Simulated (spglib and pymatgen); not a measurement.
```
CELL_PARAMETERS angstrom
      7.78141     0.00000     0.00000
      0.00000     9.97863     0.00000
      0.00000     0.00000     6.80979
ATOMIC_POSITIONS crystal
  Ca 0.03751 0.25000 0.14406
  Ca 0.96249 0.75000 0.85594
  Ca 0.46249 0.75000 0.64406
  Ca 0.53751 0.25000 0.35594
  Ca 0.17317 0.06499 0.66361
  Ca 0.82683 0.93501 0.33639
  Ca 0.32683 0.93501 0.16361
  Ca 0.67317 0.06499 0.83639
  Ca 0.67317 0.43501 0.83639
  Ca 0.32683 0.56499 0.16361
  Ca 0.82683 0.56499 0.33639
  Ca 0.17317 0.43501 0.66361
  Au 0.37773 0.25000 0.95178
  Au 0.62227 0.75000 0.04822
  Au 0.12227 0.75000 0.45178
  Au 0.87773 0.25000 0.54822
```

Q: Give it as an XYZ file.

A: 
```xyz
16
Lattice="7.7814 0.0000 0.0000 0.0000 9.9786 0.0000 0.0000 0.0000 6.8098" Properties=species:S:1:pos:R:3 pbc="T T T"
Ca     0.2919     2.4947     0.9810
Ca     7.4895     7.4840     5.8288
Ca     3.5988     7.4840     4.3859
Ca     4.1826     2.4947     2.4239
Ca     1.3475     0.6485     4.5190
Ca     6.4339     9.3301     2.2907
Ca     2.5432     9.3301     1.1141
Ca     5.2382     0.6485     5.6956
Ca     5.2382     4.3408     5.6956
Ca     2.5432     5.6378     1.1141
Ca     6.4339     5.6378     2.2907
Ca     1.3475     4.3408     4.5190
Au     2.9393     2.4947     6.4814
Au     4.8421     7.4840     0.3284
Au     0.9514     7.4840     3.0765
Au     6.8300     2.4947     3.7333
```

Coordinates from mp-30366 of the Materials Project (computed, not measured). (spglib and pymatgen; tolerance 0.01 Å.)
